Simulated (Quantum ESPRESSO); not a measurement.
Band structure of MnFe3 (P1, 4 atoms in the cell).

```
CELL_PARAMETERS angstrom
      2.47028     0.00000     0.00000
     -1.23514     2.13932     0.00000
      0.00000     0.00000     7.82654
ATOMIC_POSITIONS crystal
  Mn 0.59583 0.31350 0.00077
  Fe 0.70744 0.35284 0.50454
  Fe 0.31479 0.65101 0.25991
  Fe 0.38193 0.68265 0.73478
```

Computed with LDA (PZ), PSlibrary ultrasoft (LDA) pseudopotentials (plane waves; Quantum ESPRESSO).

Settings: ecutwfc = 65 Ry; ecutrho = 650 Ry; occupations = smearing; smearing = fermi-dirac; degauss = 0.0099958 Ry; potentials = {Mn: Mn.pz-spn-rrkjus_psl.1.0.0.UPF, Fe: Fe.pz-n-rrkjus_psl.1.0.0.UPF}; K_POINTS = automatic 6 6 2 0 0 0; conv_thr = 1e-11 Ry.

The starting cell comes from a database of computed structures (which also holds hypothetical and non-ambient phases and stackings), without a prior relaxation at this level. Its atoms were displaced at random from the sites of space group no. 187. Spin polarisation is off.

Levels in eV from the Fermi level, bands 16 to 23:
```csv
point,16,17,18,19,20,21,22,23
Γ,-1.47,-1.33,-0.93,-0.87,-0.74,-0.67,0.28,0.37
M,-0.69,-0.29,0.01,0.21,0.73,0.94,1.00,1.33
K,-1.75,-0.70,-0.59,-0.45,0.68,0.74,0.78,1.00
A,-1.40,-1.23,-1.04,-0.91,-0.66,-0.44,-0.38,-0.13
L,-0.89,0.42,0.59,0.62,0.64,0.92,0.97,1.02
H,-1.80,-0.72,-0.66,0.17,0.37,0.72,0.74,0.85
```

Bands cross the Fermi level along this path, so the cell is metallic at this level.
